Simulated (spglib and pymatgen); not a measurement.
**Zr3AlCo8: one structure**

This cell was written in a non-standard basis with a shifted origin.

```xyz
12
Lattice="0.0000 -2.8011 7.9340 -4.8516 -2.8011 7.9340 2.4258 -1.4005 -7.9340" Properties=species:S:1:pos:R:3 pbc="T T T"
Al    -1.0981    -3.1912     0.0515
Co    -3.5239    -4.5918    11.4924
Co    -1.0981    -4.6086     5.5650
Co     0.1293    -2.4826     5.5650
Co    -1.0981    -3.1913     7.5334
Co    -2.3064    -3.8889     9.4781
Co     1.3277    -3.1966     1.5440
Co     0.1102    -1.0878     1.5440
Co    -2.3256    -2.4826     5.5650
Zr    -3.5239    -4.5918     7.1264
Zr     1.3277    -1.7907    -3.8614
Zr    -1.0981    -3.1912     2.9244
```

**Question.** What is the symmetry of this crystal? Give space group, standard cell and sites.

**Answer.** Trigonal, point group 3m, Pearson symbol hR12; the primitive cell holds 12 atoms. Sites, in one of the equivalent choices of origin:

Space group R3m, hexagonal axes (No. 160); a = b = 4.8516 Å, c = 23.8021 Å, α = β = 90.00°, γ = 120.00°

| atom | site | symmetry | x | y | z |
|---|---|---|---|---|---|
| Zr | 3a | 3m | 0.0000 | 0.0000 | 0.6240 |
| Zr | 3a | 3m | 0.0000 | 0.0000 | 0.0056 |
| Zr | 3a | 3m | 0.0000 | 0.0000 | 0.4957 |
| Al | 3a | 3m | 0.0000 | 0.0000 | 0.1263 |
| Co | 9b | .m | 0.5006 | 0.0013 | 0.0636 |
| Co | 9b | .m | 0.3293 | 0.1647 | 0.2280 |
| Co | 3a | 3m | 0.0000 | 0.0000 | 0.8119 |
| Co | 3a | 3m | 0.0000 | 0.0000 | 0.3123 |

Structure: Materials Project mp-1215811, relaxed with DFT. (spglib and pymatgen; tolerance 0.01 Å.)
